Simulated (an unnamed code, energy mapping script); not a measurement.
# MnTlTe2: J from the energies of magnetic orders

Aim: the exchange couplings of MnTlTe2 from the energies of a few collinear orders, and the ordering temperature that they give.

Program: the unnamed code. Level of theory: LDA with U = 1.32 eV on Mn d, ortho-atomic projectors; plane waves, U on orthogonalised atomic orbitals unless named otherwise, collinear spin, no spin–orbit coupling. Results are calculated unless marked as measured.

Most raw output is cut from this account.

## Step 1: The structure

The structure is trigonal, space group R3m (No. 160). Conventional cell: a = 4.118 Å, b = 4.118 Å, c = 23.305 Å, α = 90.00°, β = 90.00°, γ = 120.00°. Nearest to Mn lie 6 Te at 2.84 to 2.86 Å. Tl has 6 Te at 3.32 Å nearest. Nearest to Te lie 3 Mn at 2.86 Å and 3 Tl at 3.32 Å. Te has 3 Mn at 2.84 Å and 3 Tl at 3.32 Å nearest. invented: TlCrS2 (R3m) with Te for S, Mn for Cr. Farther neighbours and most contacts between anions are not listed.

Coordinates:

```cif
data_structure
_symmetry_space_group_name_H-M 'P 1'
_symmetry_Int_Tables_number 1
_cell_length_a 8.1240
_cell_length_b 8.1240
_cell_length_c 8.1240
_cell_angle_alpha 29.362
_cell_angle_beta 29.362
_cell_angle_gamma 29.362
_cell_volume 114.07
loop_
_atom_site_label
_atom_site_type_symbol
_atom_site_fract_x
_atom_site_fract_y
_atom_site_fract_z
_atom_site_occupancy
Mn1 Mn 0.99939 0.99939 0.99939 1
Tl2 Tl 0.16691 0.16691 0.16691 1
Te3 Te 0.40087 0.40087 0.40087 1
Te4 Te 0.59952 0.59952 0.59952 1
```

This cell was built for the study (invented: TlCrS2 (R3m) with Te for S, Mn for Cr), not taken from an experiment; the compound need not form in this structure.

The cell was relaxed beforehand in the unnamed code under PBEsol with U = 4 eV on Mn d, ortho-atomic projectors, from parallel moments.

A Hubbard U penalises fractional filling of the shell. It raises the cost of virtual hops to the neighbours, so couplings that rest on such hops usually weaken.

## Step 2: Which atoms carry moments

One run in the crystal's own cell, under LDA with U = 3.2 eV on Mn d, ortho-atomic projectors, shows which elements keep a moment. Transition or f elements with 0.3 μB or more enter the spin model; moments induced on other atoms do not.

The input, input.yaml:

```yaml
crystal:
  lattice:
    - [2.058890555, 1.188701016, 7.768315255]
    - [-2.058890555, 1.188701016, 7.768315255]
    - [0.0, -2.377402033, 7.768315255]
  atoms:
    - { symbol: Mn, position: [0.999390923, 0.999390923, 0.999390923], spin: 4.5 }
    - { symbol: Tl, position: [0.166913465, 0.166913465, 0.166913465] }
    - { symbol: Te, position: [0.400871216, 0.400871216, 0.400871216] }
    - { symbol: Te, position: [0.599524396, 0.599524396, 0.599524396] }
magnetization:
  spin_polarized: true
kpoints:
  mp_grid: { grid: [7, 7, 7] }
hamiltonian:
  xc: lda
  hubbard:
    sites: [{ species: Mn, l: d, u_eff: 3.2 }]
    projectors: ortho-atomic
scf:
  occupations: { method: fermi_dirac, width: 0.05 }
output:
  eigenvalues: true
```

The run is started by

```bash
dft run input.yaml --threads 4 --pin off --max-ram 8192MiB --backend cpu --events-out ev --progress --plain --runs-dir out
```

It took 12 s on 4 threads of Arm Neoverse V2, shared host; peak memory 0.63 GiB; 46 s of CPU time.

Spin moment in the sphere by atom:

```csv
atom,spin moment in the sphere (μB)
Mn1,4.28
Tl2,0.01
Te3,-0.12
Te4,-0.11
```

The run ends ferromagnetic; Mn carries the moments.

## Step 3: Seed run in the crystal's own cell

A corrected shell can settle in several orbital fillings. One parallel run, with an occupation width a fifth wider than the orders use, therefore is to supply the occupation matrices. All orders start from them.

input.yaml, the sections that differ from step 2:

```yaml
kpoints:
  mp_grid: { grid: [9, 9, 9] }
hamiltonian:
  xc: lda
  hubbard:
    sites: [{ species: Mn, l: d, u_eff: 1.32 }]
    projectors: ortho-atomic
scf:
  occupations: { method: fermi_dirac, width: 0.06 }
# crystal, magnetization, output: as in step 2
```

Elapsed: 30 s, on 4 threads; peak memory 0.87 GiB; 2 min of CPU time.

Read from the output:

- final state: ferromagnetic
- electrons in the corrected shells: 5.503 e
- largest moment: 4.073 μB

## Step 4: Parallel start in cell A (8 atoms)

The parallel order is the zero of energy for this cell and mesh.

The input, input.yaml:

```yaml
crystal:
  lattice:
    - [-4.11778111, 0.0, 0.0]
    - [0.0, 7.132206098, 0.0]
    - [2.058890555, -1.188701016, -7.768315255]
  atoms:
    - { symbol: Mn, position: [0.500913616, 0.500304538, 0.001827231], spin: 4.5 }
    - { symbol: Mn, position: [0.000913616, 0.000304539, 0.001827231], spin: 4.5 }
    - { symbol: Tl, position: [0.749629802, 0.916543268, 0.499259605] }
    - { symbol: Tl, position: [0.249629802, 0.416543268, 0.499259605] }
    - { symbol: Te, position: [0.398693176, 0.799564392, 0.797386352] }
    - { symbol: Te, position: [0.898693176, 0.299564392, 0.797386352] }
    - { symbol: Te, position: [0.100713406, 0.700237802, 0.201426812] }
    - { symbol: Te, position: [0.600713406, 0.200237802, 0.201426812] }
magnetization:
  spin_polarized: true
kpoints:
  mp_grid: { grid: [8, 5, 8] }
hamiltonian:
  xc: lda
  hubbard:
    sites:
      - { species: Mn, l: d, u_eff: 1.32 }
      - { site: 0, l: d, u_eff: 1.32, starting_ns: [{ spin: up, occupation_matrix: mn1_major }, { spin: down, occupation_matrix: mn1_minor }] }
      - { site: 1, l: d, u_eff: 1.32, starting_ns: [{ spin: up, occupation_matrix: mn1_major }, { spin: down, occupation_matrix: mn1_minor }] }
    projectors: ortho-atomic
    occupation_matrices:
      mn1_major:
        matrix:
          - [0.992, 0.0, 0.0, 0.0, 0.0]
          - [0.0, 0.953, 0.0, 0.0, -0.03]
          - [0.0, 0.0, 0.953, -0.03, 0.0]
          - [0.0, 0.0, -0.03, 0.972, 0.0]
          - [0.0, -0.03, 0.0, 0.0, 0.972]
      mn1_minor:
        matrix:
          - [0.052, 0.0, 0.0, 0.0, 0.0]
          - [0.0, 0.185, 0.0, 0.0, 0.094]
          - [0.0, 0.0, 0.185, 0.094, 0.0]
          - [0.0, 0.0, 0.094, 0.12, 0.0]
          - [0.0, 0.094, 0.0, 0.0, 0.12]
scf:
  occupations: { method: fermi_dirac, width: 0.05 }
output:
  eigenvalues: true
  write_density: true
  write_potential: true
  elf: true
  volumetric_format: npy
```

It took 2.4 min on 4 threads; peak memory 2.6 GiB.

Spin moment in the sphere by atom:

```csv
atom,spin moment in the sphere (μB)
Mn1,4.08
Mn2,4.08
Tl3,0.02
Tl4,0.02
Te5,-0.09
Te6,-0.09
Te7,-0.08
Te8,-0.08
```

The run ends ferromagnetic.

Spin density in the ab plane at fractional z = 0.002, with atoms of Mn within 0.2 Å of it.

Ten even steps from '_' (0.0 e/Å³) to '@' (7.2 e/Å³), each cell a mean:
```
**==____________________..==
::..______________________..
____________________________
____________________________
____________________________
____________________________
____________________________
____________________________
____________________________
____________....____________
__________..==++--..________
__________::##@@++..________
__________..++**--..________
____________..::..__________
____________________________
____________________________
____________________________
____________________________
____________________________
____________________________
____________________________
..__________________________
++--____________________..==
@@++..__________________::**
```
Columns run along a (4.1 Å), rows up along b (7.1 Å). Atoms in or near the plane, at fractional coordinates: Mn at (0.50, 0.50), Mn at (0.00, 0.00).

ELF in the ab plane at fractional z = 0.002, with atoms of Mn within 0.2 Å of it. It is the smooth field of the valence electrons, not physical close to the nuclei.

Values, 24 rows by 14 columns, each cell a mean:
```
0.82 0.72 0.41 0.18 0.15 0.19 0.19 0.18 0.19 0.19 0.14 0.22 0.54 0.75
0.60 0.50 0.26 0.15 0.19 0.23 0.24 0.24 0.24 0.23 0.16 0.16 0.35 0.53
0.24 0.20 0.14 0.16 0.23 0.28 0.31 0.31 0.30 0.27 0.20 0.15 0.15 0.21
0.15 0.15 0.16 0.18 0.24 0.28 0.33 0.33 0.31 0.27 0.21 0.17 0.15 0.15
0.24 0.23 0.19 0.18 0.20 0.25 0.31 0.32 0.29 0.24 0.18 0.18 0.20 0.23
0.31 0.28 0.21 0.17 0.18 0.22 0.28 0.30 0.26 0.21 0.17 0.18 0.24 0.29
0.36 0.33 0.25 0.20 0.18 0.20 0.23 0.24 0.22 0.19 0.18 0.21 0.28 0.34
0.38 0.35 0.29 0.23 0.18 0.17 0.16 0.16 0.16 0.17 0.19 0.24 0.32 0.36
0.36 0.35 0.30 0.23 0.15 0.14 0.18 0.20 0.16 0.14 0.18 0.25 0.32 0.35
0.31 0.30 0.27 0.20 0.15 0.24 0.41 0.46 0.35 0.21 0.15 0.21 0.29 0.30
0.21 0.22 0.20 0.15 0.22 0.47 0.73 0.78 0.66 0.41 0.16 0.16 0.22 0.22
0.17 0.18 0.17 0.14 0.27 0.57 0.83 0.88 0.76 0.50 0.18 0.14 0.18 0.18
0.18 0.19 0.18 0.14 0.24 0.51 0.77 0.82 0.69 0.44 0.16 0.15 0.19 0.19
0.24 0.24 0.22 0.16 0.17 0.33 0.55 0.60 0.48 0.28 0.14 0.18 0.24 0.24
0.31 0.30 0.27 0.21 0.14 0.15 0.22 0.24 0.19 0.14 0.16 0.23 0.29 0.31
0.33 0.32 0.27 0.22 0.17 0.15 0.15 0.15 0.15 0.15 0.19 0.23 0.29 0.32
0.32 0.29 0.23 0.19 0.18 0.20 0.23 0.24 0.22 0.20 0.18 0.20 0.26 0.30
0.30 0.27 0.20 0.17 0.18 0.23 0.29 0.31 0.27 0.22 0.17 0.17 0.23 0.28
0.24 0.22 0.19 0.18 0.21 0.27 0.34 0.36 0.32 0.26 0.19 0.18 0.20 0.23
0.16 0.16 0.17 0.19 0.25 0.31 0.37 0.38 0.35 0.30 0.22 0.19 0.17 0.16
0.20 0.17 0.14 0.17 0.26 0.32 0.36 0.36 0.35 0.31 0.23 0.16 0.14 0.17
0.46 0.37 0.19 0.15 0.22 0.28 0.31 0.31 0.30 0.27 0.19 0.14 0.26 0.40
0.78 0.68 0.38 0.17 0.17 0.21 0.22 0.21 0.22 0.21 0.15 0.20 0.50 0.71
0.88 0.78 0.47 0.20 0.14 0.18 0.18 0.17 0.18 0.18 0.14 0.25 0.60 0.82
```
Columns run along a (4.1 Å), rows up along b (7.1 Å). Atoms in or near the plane, at fractional coordinates: Mn at (0.50, 0.50), Mn at (0.00, 0.00).

## Step 5: Run 2 (compensated +−; cell A, 8 atoms)

This order reverses 4 of the 6 neighbours at 4.12 Å, 4 of the 6 neighbours at 7.13 Å and 2 of the 6 neighbours at 8.12 Å, counted for an average magnetic atom.

Edit input.yaml of step 4 so:

```diff
@@ -7,3 +7,3 @@
     - { symbol: Mn, position: [0.500913616, 0.500304538, 0.001827231], spin: 4.5 }
-    - { symbol: Mn, position: [0.000913616, 0.000304539, 0.001827231], spin: 4.5 }
+    - { symbol: Mn, position: [0.000913616, 0.000304539, 0.001827231], spin: -4.5 }
     - { symbol: Tl, position: [0.749629802, 0.916543268, 0.499259605] }
@@ -24,3 +24,3 @@
       - { site: 0, l: d, u_eff: 1.32, starting_ns: [{ spin: up, occupation_matrix: mn1_major }, { spin: down, occupation_matrix: mn1_minor }] }
-      - { site: 1, l: d, u_eff: 1.32, starting_ns: [{ spin: up, occupation_matrix: mn1_major }, { spin: down, occupation_matrix: mn1_minor }] }
+      - { site: 1, l: d, u_eff: 1.32, starting_ns: [{ spin: up, occupation_matrix: mn1_minor }, { spin: down, occupation_matrix: mn1_major }] }
     projectors: ortho-atomic
```

Run time: 2.7 min. Hardware: 4 threads; peak memory 2.7 GiB.

Spin moment in the sphere by atom:

```csv
atom,spin moment in the sphere (μB)
Mn1,4.03
Mn2,-4.03
Tl3,0.00
Tl4,0.00
Te5,0.02
Te6,-0.02
Te7,-0.03
Te8,0.03
```

The run ends antiferromagnetic, 69.04 meV a magnetic atom above the parallel order of its cell (energies taken at zero occupation width, not the printed F).

Spin density in the ab plane at fractional z = 0.002, with atoms of Mn within 0.2 Å of it.

Values in e/Å³, 24 rows by 14 columns, each cell a mean:
```
-4.9 -2.9 -0.7 -0.2  0.0  0.0  0.0  0.0  0.0  0.0 -0.1 -0.3 -1.3 -3.5
-1.7 -1.1 -0.3 -0.1  0.0  0.0  0.0  0.0  0.0  0.0 -0.1 -0.2 -0.6 -1.3
-0.3 -0.2 -0.1 -0.1  0.0  0.0  0.0  0.0  0.0  0.0  0.0 -0.1 -0.2 -0.3
-0.1 -0.1  0.0  0.0  0.0  0.0  0.0  0.0  0.0  0.0  0.0  0.0 -0.1 -0.1
 0.0  0.0  0.0  0.0  0.0  0.0  0.0  0.0  0.0  0.0  0.0  0.0  0.0  0.0
 0.0  0.0  0.0  0.0  0.0  0.0  0.0  0.0  0.0  0.0  0.0  0.0  0.0  0.0
 0.0  0.0  0.0  0.0  0.0  0.0  0.0  0.0  0.0  0.0  0.0  0.0  0.0  0.0
 0.0  0.0  0.0  0.0  0.0  0.0  0.0  0.0  0.0  0.0  0.0  0.0  0.0  0.0
 0.0  0.0  0.0  0.0  0.1  0.1  0.2  0.2  0.2  0.1  0.0  0.0  0.0  0.0
 0.0  0.0  0.0  0.0  0.1  0.3  0.7  0.9  0.6  0.3  0.1  0.0  0.0  0.0
 0.0  0.0  0.0  0.1  0.3  0.9  3.1  4.0  2.2  0.7  0.2  0.1  0.0  0.0
 0.0  0.0  0.0  0.1  0.4  1.5  5.3  7.1  3.7  1.1  0.2  0.1  0.0  0.0
 0.0  0.0  0.0  0.1  0.3  1.1  3.7  5.0  2.6  0.8  0.2  0.1  0.0  0.0
 0.0  0.0  0.0  0.0  0.2  0.5  1.4  1.7  1.0  0.4  0.1  0.0  0.0  0.0
 0.0  0.0  0.0  0.0  0.1  0.1  0.3  0.3  0.2  0.1  0.0  0.0  0.0  0.0
 0.0  0.0  0.0  0.0  0.0  0.0  0.1  0.1  0.1  0.0  0.0  0.0  0.0  0.0
 0.0  0.0  0.0  0.0  0.0  0.0  0.0  0.0  0.0  0.0  0.0  0.0  0.0  0.0
 0.0  0.0  0.0  0.0  0.0  0.0  0.0  0.0  0.0  0.0  0.0  0.0  0.0  0.0
 0.0  0.0  0.0  0.0  0.0  0.0  0.0  0.0  0.0  0.0  0.0  0.0  0.0  0.0
 0.0  0.0  0.0  0.0  0.0  0.0  0.0  0.0  0.0  0.0  0.0  0.0  0.0  0.0
-0.2 -0.2 -0.1  0.0  0.0  0.0  0.0  0.0  0.0  0.0  0.0  0.0 -0.1 -0.2
-0.9 -0.6 -0.2 -0.1  0.0  0.0  0.0  0.0  0.0  0.0  0.0 -0.1 -0.3 -0.7
-4.0 -2.4 -0.6 -0.2  0.0  0.0  0.0  0.0  0.0  0.0 -0.1 -0.2 -1.1 -2.9
-7.0 -4.0 -0.9 -0.2 -0.1  0.0  0.0  0.0  0.0  0.0 -0.1 -0.3 -1.7 -4.9
```
Columns run along a (4.1 Å), rows up along b (7.1 Å). Atoms in or near the plane, at fractional coordinates: Mn at (0.50, 0.50), Mn at (0.00, 0.00).

ELF in the ab plane at fractional z = 0.002, with atoms of Mn within 0.2 Å of it. It is the smooth field of the valence electrons, not physical close to the nuclei.

Values, 24 rows by 14 columns, each cell a mean:
```
0.82 0.72 0.41 0.18 0.15 0.19 0.19 0.18 0.19 0.18 0.14 0.21 0.54 0.75
0.60 0.50 0.26 0.14 0.18 0.23 0.24 0.24 0.24 0.22 0.16 0.16 0.35 0.53
0.24 0.20 0.14 0.15 0.23 0.28 0.30 0.31 0.30 0.27 0.20 0.14 0.15 0.21
0.15 0.14 0.15 0.18 0.23 0.28 0.32 0.33 0.31 0.27 0.21 0.17 0.15 0.15
0.24 0.22 0.19 0.18 0.20 0.25 0.31 0.32 0.29 0.23 0.18 0.18 0.20 0.23
0.31 0.28 0.21 0.18 0.18 0.22 0.28 0.30 0.26 0.21 0.17 0.18 0.24 0.29
0.36 0.33 0.25 0.20 0.18 0.19 0.23 0.24 0.21 0.19 0.18 0.21 0.28 0.34
0.37 0.35 0.29 0.23 0.18 0.16 0.16 0.16 0.16 0.16 0.19 0.24 0.31 0.36
0.36 0.35 0.30 0.23 0.15 0.14 0.18 0.20 0.16 0.14 0.17 0.24 0.32 0.35
0.30 0.30 0.26 0.19 0.15 0.24 0.41 0.46 0.36 0.21 0.15 0.21 0.28 0.30
0.21 0.22 0.20 0.15 0.22 0.47 0.73 0.78 0.65 0.41 0.16 0.16 0.21 0.22
0.17 0.18 0.17 0.13 0.27 0.57 0.83 0.88 0.76 0.50 0.18 0.14 0.18 0.18
0.18 0.19 0.18 0.14 0.24 0.50 0.77 0.82 0.69 0.44 0.16 0.15 0.19 0.19
0.24 0.24 0.22 0.16 0.17 0.33 0.55 0.60 0.48 0.28 0.14 0.18 0.23 0.24
0.31 0.30 0.26 0.20 0.14 0.15 0.22 0.24 0.19 0.14 0.16 0.22 0.28 0.30
0.33 0.31 0.26 0.21 0.16 0.15 0.15 0.15 0.14 0.15 0.18 0.22 0.29 0.32
0.32 0.29 0.23 0.19 0.18 0.20 0.23 0.24 0.22 0.19 0.18 0.20 0.25 0.30
0.29 0.26 0.20 0.17 0.18 0.23 0.29 0.31 0.27 0.22 0.17 0.18 0.23 0.28
0.24 0.22 0.18 0.18 0.21 0.27 0.34 0.36 0.32 0.26 0.19 0.18 0.20 0.22
0.16 0.16 0.17 0.19 0.25 0.31 0.36 0.37 0.35 0.29 0.22 0.18 0.16 0.16
0.20 0.17 0.14 0.17 0.25 0.32 0.35 0.36 0.34 0.31 0.22 0.16 0.14 0.17
0.46 0.37 0.19 0.14 0.22 0.28 0.30 0.30 0.30 0.27 0.18 0.14 0.26 0.40
0.78 0.68 0.38 0.17 0.16 0.21 0.22 0.21 0.22 0.20 0.14 0.20 0.50 0.71
0.88 0.78 0.46 0.20 0.14 0.18 0.18 0.17 0.18 0.17 0.14 0.24 0.60 0.82
```
Columns run along a (4.1 Å), rows up along b (7.1 Å). Atoms in or near the plane, at fractional coordinates: Mn at (0.50, 0.50), Mn at (0.00, 0.00).

## Step 6: Parallel start in cell B (12 atoms)

The parallel order again, as the reference for this cell.

The input, input.yaml:

```yaml
crystal:
  lattice:
    - [-4.11778111, 0.0, 0.0]
    - [-2.058890555, 1.188701016, 7.768315255]
    - [-2.058890555, 10.698309147, 0.0]
  atoms:
    - { symbol: Mn, position: [0.667478769, 0.998172769, 0.666869692], spin: 4.5 }
    - { symbol: Mn, position: [0.000812103, 0.998172769, 0.000203026], spin: 4.5 }
    - { symbol: Mn, position: [0.334145436, 0.998172769, 0.333536359], spin: 4.5 }
    - { symbol: Tl, position: [0.777448713, 0.500740395, 0.944362178] }
    - { symbol: Tl, position: [0.110782047, 0.500740395, 0.277695512] }
    - { symbol: Tl, position: [0.44411538, 0.500740395, 0.611028845] }
    - { symbol: Te, position: [0.465505045, 0.202613648, 0.866376261] }
    - { symbol: Te, position: [0.798838379, 0.202613648, 0.199709595] }
    - { symbol: Te, position: [0.132171712, 0.202613648, 0.533042928] }
    - { symbol: Te, position: [0.200634139, 0.798573188, 0.800158535] }
    - { symbol: Te, position: [0.533967472, 0.798573188, 0.133491868] }
    - { symbol: Te, position: [0.867300805, 0.798573188, 0.466825201] }
magnetization:
  spin_polarized: true
kpoints:
  mp_grid: { grid: [8, 8, 8] }
hamiltonian:
  xc: lda
  hubbard:
    sites:
      - { species: Mn, l: d, u_eff: 1.32 }
      - { site: 0, l: d, u_eff: 1.32, starting_ns: [{ spin: up, occupation_matrix: mn1_major }, { spin: down, occupation_matrix: mn1_minor }] }
      - { site: 1, l: d, u_eff: 1.32, starting_ns: [{ spin: up, occupation_matrix: mn1_major }, { spin: down, occupation_matrix: mn1_minor }] }
      - { site: 2, l: d, u_eff: 1.32, starting_ns: [{ spin: up, occupation_matrix: mn1_major }, { spin: down, occupation_matrix: mn1_minor }] }
    projectors: ortho-atomic
    occupation_matrices:
      mn1_major:
        matrix:
          - [0.992, 0.0, 0.0, 0.0, 0.0]
          - [0.0, 0.953, 0.0, 0.0, -0.03]
          - [0.0, 0.0, 0.953, -0.03, 0.0]
          - [0.0, 0.0, -0.03, 0.972, 0.0]
          - [0.0, -0.03, 0.0, 0.0, 0.972]
      mn1_minor:
        matrix:
          - [0.052, 0.0, 0.0, 0.0, 0.0]
          - [0.0, 0.185, 0.0, 0.0, 0.094]
          - [0.0, 0.0, 0.185, 0.094, 0.0]
          - [0.0, 0.0, 0.094, 0.12, 0.0]
          - [0.0, 0.094, 0.0, 0.0, 0.12]
scf:
  occupations: { method: fermi_dirac, width: 0.05 }
output:
  eigenvalues: true
```

Wall time 11 min (4 threads); peak memory 7.2 GiB.

The run ends ferromagnetic. For each magnetic atom its energy differs from the parallel run of the first cell by -1.39 meV, an error that one common reference would have brought in.

## Step 7: Order 4: uncompensated ++−, cell B of 12 atoms

This order reverses 2.67 of the 6 neighbours at 4.12 Å, 4 of the 6 neighbours at 7.13 Å and 1.33 of the 6 neighbours at 8.12 Å, counted for an average magnetic atom.

Edit input.yaml of step 6 so:

```diff
@@ -8,3 +8,3 @@
     - { symbol: Mn, position: [0.000812103, 0.998172769, 0.000203026], spin: 4.5 }
-    - { symbol: Mn, position: [0.334145436, 0.998172769, 0.333536359], spin: 4.5 }
+    - { symbol: Mn, position: [0.334145436, 0.998172769, 0.333536359], spin: -4.5 }
     - { symbol: Tl, position: [0.777448713, 0.500740395, 0.944362178] }
@@ -29,3 +29,3 @@
       - { site: 1, l: d, u_eff: 1.32, starting_ns: [{ spin: up, occupation_matrix: mn1_major }, { spin: down, occupation_matrix: mn1_minor }] }
-      - { site: 2, l: d, u_eff: 1.32, starting_ns: [{ spin: up, occupation_matrix: mn1_major }, { spin: down, occupation_matrix: mn1_minor }] }
+      - { site: 2, l: d, u_eff: 1.32, starting_ns: [{ spin: up, occupation_matrix: mn1_minor }, { spin: down, occupation_matrix: mn1_major }] }
     projectors: ortho-atomic
```

The job ended after 12 min (4 threads; peak memory 7.2 GiB; 48 min of CPU time).

The run ends ferrimagnetic, 69.76 meV a magnetic atom above the parallel order of its cell (energies taken at zero occupation width, not the printed F).

[end of part 1 of 2]

[Logs and program files are shortened in this print: banners, set-up blocks, solver, clock and traceback lines can be left out without a mark of their own.]

[Logs are printed without paths, hosts, clocks, repeated set-up lines and the standing remarks that a program may print on its own settings, such as how far it seeks lower states.]

[Hosts, paths, dates, database ids (printed as entryN), source tags and the programs' standing remarks are cut or masked in the printed files.]

[Where a cell is said to come from a database of computed structures, the database is the Materials Project.]
